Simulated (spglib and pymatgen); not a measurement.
The cell below is in an arbitrary setting: basis, origin, orientation and order of atoms are not standard.

```cif
data_B12LaSm
_chemical_formula_sum 'B12 La1 Sm1'
_space_group_name_H-M_alt 'P 1'
_space_group_IT_number 1
_cell_length_a 14.31417
_cell_length_b 10.12165
_cell_length_c 10.12164
_cell_angle_alpha 33.557
_cell_angle_beta 19.471
_cell_angle_gamma 19.471
loop_
_space_group_symop_operation_xyz
  'x, y, z'
loop_
_atom_site_label
_atom_site_type_symbol
_atom_site_fract_x
_atom_site_fract_y
_atom_site_fract_z
_atom_site_occupancy
B1 B 0.41871 0.97030 0.51365 1
B2 B 0.01959 0.36942 0.21321 1
B3 B 0.51959 0.36942 0.21321 1
B4 B 0.41871 0.66986 0.81409 1
B5 B 0.91871 0.66986 0.81409 1
B6 B 0.71915 0.36942 0.51365 1
B7 B 0.21915 0.36942 0.51365 1
B8 B 0.11827 0.97030 0.81409 1
B9 B 0.21915 0.66986 0.21321 1
B10 B 0.71915 0.66986 0.21321 1
B11 B 0.91871 0.97030 0.51365 1
B12 B 0.61827 0.97030 0.81409 1
La1 La 0.31893 0.66986 0.51365 1
Sm1 Sm 0.81893 0.66986 0.51365 1
```

Problem. Determine the space group and list the independent atoms.

Solution. Cubic, point group m-3m, Pearson symbol cF56; the primitive cell holds 14 atoms. Sites, in one of the equivalent choices of origin:

Space group Fm-3m (No. 225); a = 8.2643 Å, b = 8.2643 Å, c = 8.2643 Å, α = 90.00°, β = 90.00°, γ = 90.00°

| atom | site | symmetry | x | y | z |
|---|---|---|---|---|---|
| La | 4b | m-3m | 0.5000 | 0.5000 | 0.5000 |
| Sm | 4a | m-3m | 0.0000 | 0.0000 | 0.0000 |
| B | 48g | 2.mm | 0.0998 | 0.2500 | 0.2500 |

Coordinates from mp-1222703 of the Materials Project (computed, not measured). Worked out with spglib and pymatgen to 0.01 Å.
